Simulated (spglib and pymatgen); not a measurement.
Space group C2/c (No. 15); a = 22.1007 Å, b = 5.0219 Å, c = 5.6339 Å, α = 90.00°, β = 100.38°, γ = 90.00°

```
atom  site  symmetry       x       y       z
----  ----  --------  ------  ------  ------
Li      4d        -1  0.2500  0.2500  0.5000
Sb      4e         2  0.0000  0.3121  0.2500
Mo      8f         1  0.3623  0.2517  0.2177
O       8f         1  0.3394  0.0468  0.5414
O       8f         1  0.2903  0.4059  0.2130
O       8f         1  0.3956  0.4527  0.0078
O       8f         1  0.0520  0.5925  0.1177
```

### Question
Which reflections appear in the electron diffraction pattern down [111]?

### Answer
one of each Friedel pair, out to 0.74 1/Å (kinematic intensities, thin crystal, no double diffraction; above 0.5 % of the strongest):

```tsv
hkl	g (1/Å)	d (Å)	I (%)
1 -1 0	0.204	4.893	12
2 0 -2	0.356	2.809	42
1 1 -2	0.407	2.454	1.3
2 -2 0	0.409	2.447	3.0
3 -1 -2	0.414	2.418	7.6
0 2 -2	0.537	1.861	100
4 -2 -2	0.547	1.829	24
3 -3 0	0.613	1.631	16
1 -3 2	0.704	1.421	6.5
4 0 -4	0.712	1.404	6.4
5 -3 -2	0.714	1.400	12
3 1 -4	0.737	1.356	2.4
5 -1 -4	0.744	1.344	7.4
```

Structure: Materials Project mp-836278, relaxed with DFT. Worked out with spglib and pymatgen to 0.01 Å.
